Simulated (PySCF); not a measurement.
Gas-phase reaction: ZrO2 + ZrCl4 + 4 HCl → 2 ZrCl4.H2O

Method: PySCF energies plus ideal-gas RRHO corrections (1 bar). S°(298 K) at PBE0/def2-TZVP differs from the NASA 1993 table for ZrO2 (-6 J/mol/K); whether the harmonic model or the table's entry is off was not settled. † marks an energy on the PBE0/def2-TZVP geometry and frequencies; other levels use their own. MP2 freezes the core. All species are closed-shell singlets. Zr: scalar-relativistic def2 core potential, no spin-orbit coupling. Adducts (ZrCl4.H2O) have no counterpoise correction, and HF, PBE, BLYP, B3LYP and PBE0 lack dispersion. ZrCl4.H2O: computed as isolated molecules; such fragments, hydroxides, amides, oligomers or adducts are transient or little studied in the gas. MP2 isn't extrapolated to the basis-set limit; its ΔH°(298 K) is -819.6 kJ in def2-SVP and -798.3 kJ in def2-TZVPP. The harmonic model lacks anharmonicity and excited electronic states, which grow with temperature; levels with a mode under 35 cm⁻¹ are left out. Soft modes under 120 cm⁻¹ make the harmonic entropy rough for ZrCl4, ZrCl4.H2O.

ΔH° and ΔS° at 298 K: HF/def2-TZVP† -902 kJ, -498 J/K; MP2/def2-SVP† -820 kJ, -498 J/K; PBE/def2-SVP -831 kJ, -500 J/K.

Problem. With the heat capacities included, give log10 K (1 bar) at 500, 1200, 1400, 1600, 1800 K from HF/def2-TZVP†, MP2/def2-SVP†, PBE/def2-SVP.

Solution. 
```tsv
T (K)	HF/def2-TZVP†	MP2/def2-SVP†	PBE/def2-SVP
500	68.3	59.8	60.8
1200	14.3	10.8	11.1
1400	8.9	5.9	6.2
1600	5.0	2.3	2.5
1800	1.9	-0.5	-0.3
```
